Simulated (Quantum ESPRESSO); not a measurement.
Output of a Quantum ESPRESSO run (abridged):

```
     Message from routine setup:
     using ibrav=0 with symmetry is DISCOURAGED, use correct ibrav instead
     G-vector sticks info
     --------------------
     sticks:   dense  smooth     PW     G-vecs:    dense   smooth      PW
     Sum        1345     673    199                64417    22755    3717

     bravais-lattice index     =            0
     lattice parameter (alat)  =       7.7727  a.u.
     unit-cell volume          =     666.0443 (a.u.)^3
     number of atoms/cell      =            4
     number of atomic types    =            2
     number of electrons       =        44.00
     number of Kohn-Sham states=           26
     kinetic-energy cutoff     =      40.0000  Ry
     charge density cutoff     =     320.0000  Ry
     scf convergence threshold =      1.0E-10
     mixing beta               =       0.7000
     number of iterations used =            8  plain     mixing
     Exchange-correlation= SLA  PW   PBE  PBE
                           (   1   4   3   4   0   0   0)

     crystal axes: (cart. coord. in units of alat)
               a(1) = (   1.000000   0.000000   0.000000 )
               a(2) = (  -0.500000   0.866025   0.000000 )
               a(3) = (   0.000000   0.000000   1.637769 )

     reciprocal axes: (cart. coord. in units 2 pi/alat)
               b(1) = (  1.000000  0.577350 -0.000000 )
               b(2) = (  0.000000  1.154701  0.000000 )
               b(3) = (  0.000000 -0.000000  0.610587 )

     ./pt_pbe_v1.4.uspp.F.UPF
     Pseudo is Ultrasoft + core correction, Zval = 16.0
     Using radial grid of  985 points,  6 beta functions with:
     Q(r) pseudized with  8 coefficients,  rinner =    1.300   1.300   1.300
                                                       1.300   1.300

     ./se_pbe_v1.uspp.F.UPF
     Pseudo is Ultrasoft + core correction, Zval =  6.0
     Using radial grid of  877 points,  6 beta functions with:
     Q(r) pseudized with  8 coefficients,  rinner =    1.300   1.300   1.300
                                                       1.300   1.300

     atomic species   valence    mass     pseudopotential
     Pt               16.00   195.08400     Pt( 1.00)
     Se                6.00    78.97100     Se( 1.00)

     12 Sym. Ops. (no inversion) found ( 6 have fractional translation)

   Cartesian axes

     site n.     atom                  positions (alat units)
         1        Pt     tau(   1) = (   0.5000000   0.2886751   0.0000000  )
         2        Pt     tau(   2) = (  -0.0000000   0.5773503   0.8188846  )
         3        Se     tau(   3) = (   0.5000000   0.2886751   1.0239333  )
         4        Se     tau(   4) = (  -0.0000000   0.5773503   0.2050487  )

     number of k points=    36  Fermi-Dirac smearing, width (Ry)=  0.0100
                       cart. coord. in units 2pi/alat
        k(    1) = (   0.0000000   0.0000000   0.0000000), wk =   0.0049383
        k(    2) = (   0.0000000   0.0000000   0.1221173), wk =   0.0098765
        k(    3) = (   0.0000000   0.0000000   0.2442347), wk =   0.0098765
   [... 33 lines left out ...]

     Dense  grid:    64417 G-vectors     FFT dimensions: (  45,  45,  80)

     Smooth grid:    22755 G-vectors     FFT dimensions: (  32,  32,  54)

     Initial potential from superposition of free atoms

     starting charge      42.9998, renormalised to      44.0000

     negative rho (up, down):  3.853E-01 0.000E+00

     Self-consistent Calculation

     iteration #  1     ecut=    40.00 Ry     beta= 0.70
     Davidson diagonalization with overlap
     ethr =  1.00E-02,  avg # of iterations =  2.0

     negative rho (up, down):  3.483E-01 0.000E+00

     total energy              =    -507.03762869 Ry
     estimated scf accuracy    <       2.75001858 Ry

     iteration #  2     ecut=    40.00 Ry     beta= 0.70
     Davidson diagonalization with overlap
     ethr =  6.25E-03,  avg # of iterations =  2.1

     negative rho (up, down):  3.612E-01 0.000E+00

     total energy              =    -507.74689847 Ry
     estimated scf accuracy    <       5.53073357 Ry

     iteration #  3     ecut=    40.00 Ry     beta= 0.70
     Davidson diagonalization with overlap
     ethr =  6.25E-03,  avg # of iterations =  2.0

     negative rho (up, down):  3.618E-01 0.000E+00

     total energy              =    -508.57563445 Ry
     estimated scf accuracy    <       0.03164339 Ry

   [... 6 blocks of this kind left out ...]

     iteration # 10     ecut=    40.00 Ry     beta= 0.70
     Davidson diagonalization with overlap
     ethr =  1.80E-11,  avg # of iterations =  4.8

     negative rho (up, down):  3.617E-01 0.000E+00

     total energy              =    -508.58404665 Ry
     estimated scf accuracy    <          3.5E-10 Ry

     iteration # 11     ecut=    40.00 Ry     beta= 0.70
     Davidson diagonalization with overlap
     ethr =  8.07E-13,  avg # of iterations =  4.6

     negative rho (up, down):  3.617E-01 0.000E+00

     End of self-consistent calculation

          k = 0.0000 0.0000 0.0000 (  2839 PWs)   bands (ev):

   -43.4126 -43.4126 -43.4120 -43.4120 -43.4095 -43.4057  -5.3702  -4.7728
     3.3872   3.9109   3.9193   3.9193   4.1710   4.1710   6.2060   6.2060
     6.5847   6.5847   6.7178   9.6005   9.6125   9.6125  10.7796  11.0796
    11.0796  11.5355

          k = 0.0000 0.0000 0.1221 (  2864 PWs)   bands (ev):

   -43.4125 -43.4125 -43.4121 -43.4121 -43.4092 -43.4061  -5.3162  -4.8330
     3.3720   3.8051   3.9360   3.9360   4.1384   4.1384   6.2516   6.2516
     6.5620   6.5620   7.0615   9.3843   9.7235   9.7235  10.9045  10.9045
    11.0211  11.5197

   [... 34 blocks of this kind left out ...]

     the Fermi energy is     8.9799 ev

!    total energy              =    -508.58404665 Ry
     estimated scf accuracy    <          1.3E-11 Ry
     smearing contrib. (-TS)   =      -0.01685224 Ry
     internal energy E=F+TS    =    -508.56719441 Ry

     The total energy is F=E-TS. E is the sum of the following terms:
     one-electron contribution =    -170.52236481 Ry
     hartree contribution      =     105.97391559 Ry
     xc contribution           =    -172.95639686 Ry
     ewald contribution        =    -271.06234833 Ry

     convergence has been achieved in  11 iterations

     negative rho (up, down):  3.617E-01 0.000E+00

     Forces acting on atoms (cartesian axes, Ry/au):

     atom    1 type  1   force =    -0.00000000   -0.00000000   -0.00400131
     atom    2 type  1   force =     0.00000000   -0.00000000   -0.00400131
     atom    3 type  2   force =     0.00000000    0.00000000    0.00400131
     atom    4 type  2   force =     0.00000000    0.00000000    0.00400131

     Total force =     0.008003     Total SCF correction =     0.000002

     negative rho (up, down):  3.617E-01 0.000E+00
          total   stress  (Ry/bohr**3)                   (kbar)     P=      -52.38
  -0.00037120   0.00000000   0.00000000          -54.61        0.00        0.00
   0.00000000  -0.00037120   0.00000000            0.00      -54.61        0.00
   0.00000000   0.00000000  -0.00032579            0.00        0.00      -47.93

   JOB DONE.
```

Problem. Write an input that gives this output.

Solution. Other spellings and defaults could give the same log, and not every line can be read from it. The input that was run (DFT, PBE, plane waves, GBRV 1.5 ultrasoft (PBE) pseudopotentials):

```fortran
&CONTROL
  calculation = 'scf'
  prefix = 'scf'
  outdir = './work'
  pseudo_dir = './'
  tprnfor = .true.
  tstress = .true.
/
&SYSTEM
  ibrav = 0
  celldm(1) = 7.772724549
  nat = 4
  ntyp = 2
  ecutwfc = 40
  ecutrho = 320
  occupations = 'smearing'
  smearing = 'fermi-dirac'
  degauss = 0.0099958
/
&ELECTRONS
  conv_thr = 1e-10
/
ATOMIC_SPECIES
Pt   195.0840  pt_pbe_v1.4.uspp.F.UPF
Se    78.9710  se_pbe_v1.uspp.F.UPF
CELL_PARAMETERS {alat}
   1.000000000     0.000000000     0.000000000
  -0.500000000     0.866025404     0.000000000
   0.000000000     0.000000000     1.637769139
ATOMIC_POSITIONS {crystal}
Pt    0.666666667    0.333333333    0.000000000
Pt    0.333333333    0.666666667    0.500000000
Se    0.666666667    0.333333333    0.625200000
Se    0.333333333    0.666666667    0.125200000
K_POINTS {automatic}
9 9 5  0 0 0
```

The starting cell was generated: these elements placed on a structure prototype, without a prior relaxation; it need not be a known phase or ordering of this composition. Spin polarisation is off. With a pressure of about -5 GPa the cell is away from its equilibrium volume at this level.
